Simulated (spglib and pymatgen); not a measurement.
Total pair distribution g(r) of the ideal crystal, all pairs weighted alike, broadened by a Gaussian of σ = 0.08 Å:

(r (Å), g(r)): (1.5, 0.00); (1.6, 0.01); (1.7, 0.23); (1.8, 1.21); (1.9, 2.59); (2.0, 2.87); (2.1, 1.39); (2.2, 0.78); (2.3, 0.60); (2.4, 0.18); (2.5, 0.21); (2.6, 0.83); (2.7, 1.65); (2.8, 2.02); (2.9, 1.68); (3.0, 1.32); (3.1, 0.82); (3.2, 0.52); (3.3, 0.49); (3.4, 0.33); (3.5, 0.23); (3.6, 0.38); (3.7, 0.69); (3.8, 1.34); (3.9, 1.47); (4.0, 0.78); (4.1, 0.67); (4.2, 1.13); (4.3, 1.77); (4.4, 1.62); (4.5, 1.01); (4.6, 0.67); (4.7, 1.08); (4.8, 1.51); (4.9, 1.54); (5.0, 1.22); (5.1, 0.85); (5.2, 0.62); (5.3, 0.72); (5.4, 0.88); (5.5, 0.87); (5.6, 0.89); (5.7, 1.04); (5.8, 1.19); (5.9, 1.04); (6.0, 0.87)

Q: Which structure gives this pair distribution?
(A) Ta2CrO6, P4₂/mnm (No. 136), a = b = 4.6986 Å, c = 9.1297 Å, α = β = γ = 90.00°
(B) NaTaO3, Pnma (No. 62), a = 5.5200 Å, b = 7.7747 Å, c = 5.4539 Å, α = β = γ = 90.00°
(C) Ta2VO6, P4₂/mnm (No. 136), a = b = 4.7800 Å, c = 9.1156 Å, α = β = γ = 90.00°
(D) Ta3NO6, Cm (No. 8), a = 20.7534 Å, b = 3.8602 Å, c = 11.9404 Å, α = γ = 90.00°, β = 120.00°

A: D, Ta3NO6, Cm (No. 8), a = 20.7534 Å, b = 3.8602 Å, c = 11.9404 Å, α = γ = 90.00°, β = 120.00°

Other candidates: Ta2VO6, DFT-relaxed, Materials Project mp-21860; NaTaO3, DFT-relaxed, Materials Project mp-3858; Ta2CrO6, DFT-relaxed, Materials Project mp-21512.

Structure: Materials Project mp-1193678, relaxed with DFT. (spglib and pymatgen; tolerance 0.01 Å.)
